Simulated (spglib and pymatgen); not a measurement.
Simulated powder pattern, Co Kα, λ = 1.79026 Å (kinematic, ideal powder, no thermal factors, no anomalous dispersion; the 14 strongest lines at most, above 1 %, up to 2θ = 90°):

| 2θ (°) | I/Imax (%) |
|---|---|
| 11.22 | 14 |
| 19.50 | 2.6 |
| 25.25 | 3.4 |
| 29.98 | 11 |
| 32.10 | 100 |
| 37.84 | 7.1 |
| 41.28 | 3.4 |
| 46.04 | 73 |
| 57.23 | 25 |
| 61.05 | 5.9 |
| 65.95 | 5.2 |
| 67.14 | 11 |
| 76.38 | 31 |
| 85.26 | 24 |

Problem. To which candidate does the pattern belong?
(A) La3SbI3, I4₁32 (No. 214), a = b = c = 12.9500 Å, α = β = γ = 90.00°
(B) La3Sb4Au3, I-43d (No. 220), a = b = c = 10.2032 Å, α = β = γ = 90.00°
(C) La5Sb3Br, P6₃/mcm (No. 193), a = b = 9.6699 Å, c = 6.8194 Å, α = β = 90.00°, γ = 120.00°
(D) La(FeSb3)4, Im-3 (No. 204), a = b = c = 9.1388 Å, α = β = γ = 90.00°

Solution. A, La3SbI3, I4₁32 (No. 214), a = b = c = 12.9500 Å, α = β = γ = 90.00°

Other candidates: La5Sb3Br, DFT-relaxed, Materials Project mp-29684; La(FeSb3)4, DFT-relaxed, Materials Project mp-30073; La3Sb4Au3, DFT-relaxed, Materials Project mp-1190030.

Structure: Materials Project mp-29998, relaxed with DFT. Worked out with spglib and pymatgen to 0.01 Å.
